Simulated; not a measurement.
Density of states of BiAs (P1, 4 atoms in the cell).

```yaml
crystal:
  lattice:
    - [4.78151, 0.00000, 0.00000]
    - [0.00000, 4.78151, 0.00000]
    - [0.00000, 0.00000, 6.02510]
  atoms:
    - { symbol: As, position: [0.49190, 0.01337, 0.24464] }
    - { symbol: As, position: [0.00943, 0.49404, 0.76521] }
    - { symbol: Bi, position: [0.00741, 0.99379, 0.99548] }
    - { symbol: Bi, position: [0.49126, 0.49880, 0.99468] }
```

Method of the run: PBE (plane waves, PAW).

SCF settings: kpoints.mp_grid.grid = 6 6 5; hamiltonian.xc = pbe; hamiltonian.pseudopotentials = {kind: paw} (the program's default PAW files); scf.occupations.method = cold; scf.occupations.width = 0.05 eV. Keys of the DOS step: output.dos.nscf_kmesh.grid = 9 9 8.

The starting cell was generated: these elements placed on a structure prototype, without a prior relaxation; it need not be a known phase or ordering of this composition. Its atoms were displaced at random from the sites of space group no. 129. Spin-orbit coupling is off. The run gives no clean gap (levels at the Fermi energy touch, overlap or are partly filled at this smearing), which alone does not show that the compound is a metal.

Total DOS (both spins), as means of the tabulated values in each energy bin; the zero is the program's Fermi level or highest filled level, and the curve is cut to this window:

(E (eV), states/eV/cell): (-7.75, 0.42); (-7.25, 0.00); (-6.75, 0.00); (-6.25, 0.00); (-5.75, 0.00); (-5.25, 2.03); (-4.75, 2.02); (-4.25, 1.82); (-3.75, 2.45); (-3.25, 2.53); (-2.75, 4.10); (-2.25, 1.83); (-1.75, 2.50); (-1.25, 1.25); (-0.75, 1.54); (-0.25, 1.98); (0.25, 1.57); (0.75, 1.72)

Around zero the curve holds about 2.0 states/eV/cell.

Keys are those of the program.
